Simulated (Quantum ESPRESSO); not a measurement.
```yaml
crystal:
  lattice:
    - [0.00000, 4.66509, 4.66509]
    - [4.66509, 0.00000, 4.66509]
    - [4.66509, 4.66509, 0.00000]
  atoms:
    - { symbol: K, position: [0.50000, 0.50000, 0.50000] }
    - { symbol: Cs, position: [0.25000, 0.25000, 0.25000] }
    - { symbol: Cs, position: [0.75000, 0.75000, 0.75000] }
    - { symbol: Sc, position: [0.00000, 0.00000, 0.00000] }
    - { symbol: F, position: [0.78077, 0.21923, 0.21923] }
    - { symbol: F, position: [0.21923, 0.78077, 0.78077] }
    - { symbol: F, position: [0.21923, 0.78077, 0.21923] }
    - { symbol: F, position: [0.78077, 0.21923, 0.78077] }
    - { symbol: F, position: [0.21923, 0.21923, 0.78077] }
    - { symbol: F, position: [0.78077, 0.78077, 0.21923] }
```
The cell comes from the Materials Project (a computed structure). It is Cs2KScF6 in Fm-3m; whether this form has been observed was not checked. Stability against distortions was not tested. The run has no spin polarisation.

With PBE (a modified build of Quantum ESPRESSO; gradients by PAW reconstruction on its ground state; JTH PAW datasets, 22.5 Ha):

```tsv
quantity	PBE
Vzz F (a.u.)	0.228
```

Cores are frozen. Against all-electron runs on small test molecules, this scheme's |Vzz| missed by −6 to +4 % (−29 % in KF) on F.

What does the LDA, on its own JTH datasets and the same geometry, give?


```
quantity        LDA  LDA − PBE
------------  -----  ---------
Vzz F (a.u.)  0.217     -0.011
```

As single numbers, gradients under 0.02 a.u. lie near what cutoff and mesh leave (some 0.003 a.u. in our sweeps).
